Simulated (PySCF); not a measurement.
Gas-phase reaction: N2O = N2 + O

Energies from PySCF, thermal terms from the rigid-rotor harmonic-oscillator model, ideal gas at 1 bar. 'Table' is the NASA 1993 thermochemical table (part measured, part estimated). † marks an energy on the PBE0/def2-TZVP geometry and frequencies; other levels use their own. MP2 freezes the core. Open shells (unrestricted): O (multiplicity 3, electronic degeneracy 9); the rest are closed-shell singlets. Spin-orbit splitting is ignored; it lowers the true energy and changes the entropy of O. MP2 isn't extrapolated to the basis-set limit; its ΔH°(298 K) is 180.2 kJ in def2-SVP and 199.5 kJ in def2-TZVPP. The harmonic model lacks anharmonicity and excited electronic states, which grow with temperature; levels with a mode under 35 cm⁻¹ are left out.

ΔH° and ΔS° at 298 K: table 168 kJ, 133 J/K; MP2/def2-TZVPP† 199 kJ, 134 J/K; PBE/def2-TZVP† 272 kJ, 134 J/K; PBE0/def2-SVP† 217 kJ, 134 J/K; PBE0/def2-TZVP 202 kJ, 134 J/K; LDA/def2-TZVP† 386 kJ, 134 J/K.

### Question
With the heat capacities included, give log10 K at 800, 1200, 1400, 1600, 2500 K for each.

### Answer
```json
[
 {"T (K)": "800", "table": "-3.9", "MP2/def2-TZVPP†": "-5.9", "PBE/def2-TZVP†": "-10.6", "PBE0/def2-SVP†": "-7.0", "PBE0/def2-TZVP": "-6.0", "LDA/def2-TZVP†": "-18.1"},
 {"T (K)": "1200", "table": "-0.2", "MP2/def2-TZVPP†": "-1.5", "PBE/def2-TZVP†": "-4.6", "PBE0/def2-SVP†": "-2.3", "PBE0/def2-TZVP": "-1.6", "LDA/def2-TZVP†": "-9.6"},
 {"T (K)": "1400", "table": "0.9", "MP2/def2-TZVPP†": "-0.2", "PBE/def2-TZVP†": "-2.9", "PBE0/def2-SVP†": "-0.9", "PBE0/def2-TZVP": "-0.3", "LDA/def2-TZVP†": "-7.2"},
 {"T (K)": "1600", "table": "1.7", "MP2/def2-TZVPP†": "0.7", "PBE/def2-TZVP†": "-1.6", "PBE0/def2-SVP†": "0.1", "PBE0/def2-TZVP": "0.6", "LDA/def2-TZVP†": "-5.4"},
 {"T (K)": "2500", "table": "3.6", "MP2/def2-TZVPP†": "3.1", "PBE/def2-TZVP†": "1.6", "PBE0/def2-SVP†": "2.7", "PBE0/def2-TZVP": "3.0", "LDA/def2-TZVP†": "-0.8"}
]
```
Ten kJ in ΔG° is worth 0.65 decades in K at 800 K and 0.21 at 2500 K. Holding ΔH° and ΔS° at their 298 K values would give 3.4 (table), 2.8 (MP2/def2-TZVPP†), 1.3 (PBE/def2-TZVP†) at 2500 K.
